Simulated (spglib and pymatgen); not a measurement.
Space group I4mm (No. 107); a = 6.570 Å, b = 6.570 Å, c = 9.382 Å, α = 90.00°, β = 90.00°, γ = 90.00°

```csv
atom,site,symmetry,x,y,z
K,2a,4mm,0.0000,0.0000,0.4982
Rb,4b,2mm.,0.0000,0.5000,0.2534
Zr,2a,4mm,0.0000,0.0000,0.0184
O,2a,4mm,0.0000,0.0000,0.2196
F,8c,..m,0.2759,0.2759,0.4945
F,2a,4mm,0.0000,0.0000,0.7791
```

Problem. Decompose the zone-centre vibrations into irreducible representations and say which are IR or Raman active.

Solution. Point group 4mm, 10 atoms in the primitive cell, 30 modes. Γ = 7A1 + A2 + 2B1 + 2B2 + 9E. Acoustic: A1 + E. IR active: 6A1 + 8E. Raman active: 6A1 + 2B1 + 2B2 + 8E. Silent: A2. (Labels as in phonopy's character tables, standard setting.)

Coordinates from mp-39542 of the Materials Project (computed, not measured). By spglib and pymatgen, symprec 0.01 Å.
